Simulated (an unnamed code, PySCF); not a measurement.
The pair A = AsH3 (SMILES [AsH3]) (first 4 atoms), B = CH4S (SMILES CS); geometry from B3LYP-D3(BJ)/def2-TZVP.
(charge 0, multiplicity 1):
```xyz
10

As    -0.131    -0.154    -0.134
H     -1.116     0.958     0.201
H     -0.433    -0.060    -1.630
H      1.034     0.819    -0.241
C     -1.055    -0.562     3.591
S      0.426     0.484     3.406
H     -0.972    -1.213     4.458
H     -1.891     0.119     3.739
H     -1.232    -1.148     2.690
H      1.306    -0.510     3.208
```

Rows in 6-31G* carry no dispersion term and start afresh at each structure (6-31G* with six Cartesian d functions); the Pople sets are all-electron and without relativity. MP2/6-31G* freezes PySCF's default core, which leaves 3d correlated.

The values were computed with the unnamed code (Gaussian orbitals); PySCF for 6-31G* rows. Values without a source in brackets are computed.

Total energies (hartree), monomers frozen at their geometry in the pair:

```json
[
 {"structure": "AB", "HF/6-31G*": "-2673.3287407", "PBE/def2-TZVPPD": "-2675.8164377", "MP2/6-31G*": "-2673.8482951"},
 {"structure": "A in the pair's basis", "HF/6-31G*": "-2235.6298558", "PBE/def2-TZVPPD": "-2237.3180678", "MP2/6-31G*": "-2235.8940232"},
 {"structure": "B in the pair's basis", "HF/6-31G*": "-437.7003190", "PBE/def2-TZVPPD": "-438.4967718", "MP2/6-31G*": "-437.9535437"},
 {"structure": "A", "HF/6-31G*": "-2235.6297909", "PBE/def2-TZVPPD": "-2237.3178730", "MP2/6-31G*": "-2235.8934427"},
 {"structure": "B", "HF/6-31G*": "-437.7000205", "PBE/def2-TZVPPD": "-438.4967228", "MP2/6-31G*": "-437.9526144"}
]
```

Q: Work out the interaction energy without and with the counterpoise correction, and the superposition error, for each level.

A: 
E(AB) − E(A) − E(B), times 627.509 kcal/mol, with the monomers in their own basis and then in the pair's basis:
- HF/6-31G*: 0.67 uncorrected, 0.90 corrected; the monomers gain 0.23 kcal/mol from borrowed functions
- PBE/def2-TZVPPD: -1.16 uncorrected, -1.00 corrected; the monomers gain 0.15 kcal/mol from borrowed functions
- MP2/6-31G*: -1.40 uncorrected, -0.46 corrected; the monomers gain 0.95 kcal/mol from borrowed functions

The unnamed code is a quantum-chemistry and plane-wave program.
